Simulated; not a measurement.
The O3–H4 bond of BH3OSe (SMILES OB[SeH]) is stretched (multiplicity 1, the rest rigid).
Geometry at rest (charge 0, multiplicity 1):
```xyz
6

B     -0.638     0.644    -0.863
H     -1.326     0.175    -1.711
O     -0.517     1.988    -0.803
H      0.049     2.326    -0.101
Se     0.225    -0.646     0.335
H      0.937     0.335     1.176
```

Frozen-core correlation. Filled d and f shells under p-block atoms count as core.

Codes used: the program. Values without a source in brackets are computed.

FIC-MRCISD+Q on CASSCF(4,3)/cc-pVTZ, total energies (hartree):

```json
[
 {"R (Å)": "0.963", "CASSCF": "-2501.313124", "MRCISD": "-2501.761803", "weight c² of the reference": "0.88110"},
 {"R (Å)": "1.685", "CASSCF": "-2501.194012", "MRCISD": "-2501.632381", "weight c² of the reference": "0.87813"},
 {"R (Å)": "3.082", "CASSCF": "-2501.155407", "MRCISD": "-2501.584439", "weight c² of the reference": "0.87864"}
]
```

### Question
Add the Davidson correction (E_MRCISD − E_CASSCF)(1 − c²)/c² and give the energies above the first point at the three levels.

### Answer

Corrections (hartree): -0.060546, -0.060837, -0.059257. Above the first point (kcal/mol):
- R = 1.685 Å: CASSCF 74.7, MRCISD 81.2, with the correction 81.0
- R = 3.082 Å: CASSCF 99.0, MRCISD 111.3, with the correction 112.1

Doubts at one or more of the structures used: active orbitals that take no part (FIC-MRCISD+Q on CASSCF(4,3)/cc-pVTZ).
